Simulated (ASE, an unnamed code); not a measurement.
InP (zinc blende), cell In32P32, with the crystal as the starting point, target 300 K and zero pressure, same cell contents at two levels. Level A: the machine-learned potential CHGNet 0.3.0 (ASE), 6.0 ps [in the run: it stayed crystalline; mean temperature 299 K (target 300 K)]. Level B: PBEsol (unnamed code), 6.0 ps; it ended at a mean pressure of -0.3 GPa and 288 K.

The cell was prepared with CHGNet: settle: 1200 steps of 2.0 fs, 300 K, Langevin with a Berendsen-type barostat every 10 steps; hold: 300 steps, 300 K, NVT (Langevin) at the mean cell. DFT then ran 330 Langevin steps, with the cell rescaled towards the target pressure between stages. A crystal that survives a few picoseconds in a small periodic cell needn't be the stable phase at this temperature. On the run's last frame a denser k-mesh moved the forces by 0.017 eV/Å rms, the static pressure by -0.12 GPa and the free energy by -64 meV/atom, which is about how far such values are converged. Warnings of the run: stress scf threshold loose, symmetry auto disabled.

```tsv
quantity	level A	level B
volume per atom	26.4 Å³	25.7 Å³
density	4.59 g/cm³	4.72 g/cm³
first peak of g(In-In)	4.19 Å, height 5.8	4.17 Å, height 9.2
first peak of g(In-P)	2.58 Å, height 10.9	2.55 Å, height 15.5
first minimum of g(In-P)	near 3.5 Å (within a stretch where g is nil)	near 3.5 Å (within a stretch where g is nil)
first peak of g(P-P)	4.20 Å, height 6.7	4.17 Å, height 10.2
coordination of In (to each level's first minimum)	4.00 (4-fold 100 %)	4.00 (4-fold 100 %)
coordination of P (to each level's first minimum)	4.00 (4-fold 100 %)	4.00 (4-fold 100 %)
P-In-P angle	mean 109°, spread 7°, most frequent near 110°	mean 109°, spread 4°, most frequent near 110°
In-P-In angle	mean 109°, spread 7°, most frequent near 110°	mean 109°, spread 4°, most frequent near 110°
state	no diffusion is seen within 6.0 ps, and the crystal keeps its order	no diffusion is seen within 6.0 ps, and the crystal keeps its order
```
